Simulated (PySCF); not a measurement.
Gas-phase reaction: 2 GeHF3 + F2 = 2 GeF3 + 2 HF

Computed with PySCF (xtb for GFN2) and rigid-rotor harmonic-oscillator thermochemistry at 1 bar. † marks an energy on the PBE0/def2-TZVP geometry and frequencies; other levels use their own. MP2 freezes the core. 6-31G* has spherical d functions here. Open shells (unrestricted): GeF3 (multiplicity 2); the rest are closed-shell singlets. GFN2 has no spin-polarisation term. B3LYP is the form with VWN-RPA correlation. Ge: all electrons, no relativistic terms. GeHF3, GeF3: computed as isolated molecules; such fragments, hydroxides, amides, oligomers or adducts are transient or little studied in the gas. MP2 isn't extrapolated to the basis-set limit; its ΔH°(298 K) is -224.9 kJ in def2-SVP and -262.9 kJ in def2-TZVPP. The harmonic model lacks anharmonicity and excited electronic states, which grow with temperature; levels with a mode under 35 cm⁻¹ are left out.

```json
[
 {"level": "B3LYP/6-31G*", "ΔE electronic, kJ": "-163", "ΔH°(298 K), kJ": "-159", "ΔS°(298 K), J/K": "157", "ΔG°(1200 K), kJ": "-351"},
 {"level": "BLYP/def2-TZVP†", "ΔE electronic, kJ": "-256", "ΔH°(298 K), kJ": "-250", "ΔS°(298 K), J/K": "156", "ΔG°(1200 K), kJ": "-439"},
 {"level": "GFN2-xTB", "ΔE electronic, kJ": "-185", "ΔH°(298 K), kJ": "-180", "ΔS°(298 K), J/K": "182", "ΔG°(1200 K), kJ": "-399"},
 {"level": "HF/def2-TZVP†", "ΔE electronic, kJ": "-320", "ΔH°(298 K), kJ": "-315", "ΔS°(298 K), J/K": "156", "ΔG°(1200 K), kJ": "-503"},
 {"level": "MP2/def2-SVP†", "ΔE electronic, kJ": "-230", "ΔH°(298 K), kJ": "-225", "ΔS°(298 K), J/K": "156", "ΔG°(1200 K), kJ": "-414"},
 {"level": "PBE/def2-TZVP†", "ΔE electronic, kJ": "-247", "ΔH°(298 K), kJ": "-242", "ΔS°(298 K), J/K": "156", "ΔG°(1200 K), kJ": "-430"},
 {"level": "PBE0/def2-QZVP†", "ΔE electronic, kJ": "-268", "ΔH°(298 K), kJ": "-263", "ΔS°(298 K), J/K": "156", "ΔG°(1200 K), kJ": "-452"},
 {"level": "PBE0/def2-SVP†", "ΔE electronic, kJ": "-210", "ΔH°(298 K), kJ": "-205", "ΔS°(298 K), J/K": "156", "ΔG°(1200 K), kJ": "-394"},
 {"level": "r2SCAN/def2-TZVP†", "ΔE electronic, kJ": "-248", "ΔH°(298 K), kJ": "-243", "ΔS°(298 K), J/K": "156", "ΔG°(1200 K), kJ": "-431"},
 {"level": "ωB97M-V/def2-TZVP†", "ΔE electronic, kJ": "-241", "ΔH°(298 K), kJ": "-235", "ΔS°(298 K), J/K": "156", "ΔG°(1200 K), kJ": "-424"},
 {"level": "ωB97X-V/def2-TZVP†", "ΔE electronic, kJ": "-217", "ΔH°(298 K), kJ": "-212", "ΔS°(298 K), J/K": "156", "ΔG°(1200 K), kJ": "-401"}
]
```
ΔH° is lowest at HF/def2-TZVP† and highest at B3LYP/6-31G*. No reference value is set beside these.
